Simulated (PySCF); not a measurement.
Gas-phase reaction: 3 TiCl4 + 2 NH3 + N ⇌ 3 TiCl3NH2 + 3 Cl

Computed with PySCF and rigid-rotor harmonic-oscillator thermochemistry at 1 bar. † marks an energy on the PBE0/def2-TZVP geometry and frequencies; other levels use their own. Open shells (unrestricted): N (multiplicity 4), Cl (multiplicity 2); the rest are closed-shell singlets. Spin-orbit splitting is ignored; it lowers the true energy and changes the entropy of Cl. TiCl3NH2: computed as isolated molecules; such fragments, hydroxides, amides, oligomers or adducts are transient or little studied in the gas.

ωB97M-V/def2-TZVP† gives ΔH°(298 K) = 287 kJ.

What do PBE/def2-TZVP†, PBE0/def2-TZVP, r2SCAN/def2-TZVP† give?

PBE/def2-TZVP†: 295 kJ; PBE0/def2-TZVP: 293 kJ; r2SCAN/def2-TZVP†: 327 kJ. For scale, ΔH°(298 K) is 287 kJ at this level, 269 kJ at ωB97X-V/def2-TZVP†, and runs from 211 to 344 kJ over the 17 levels computed.
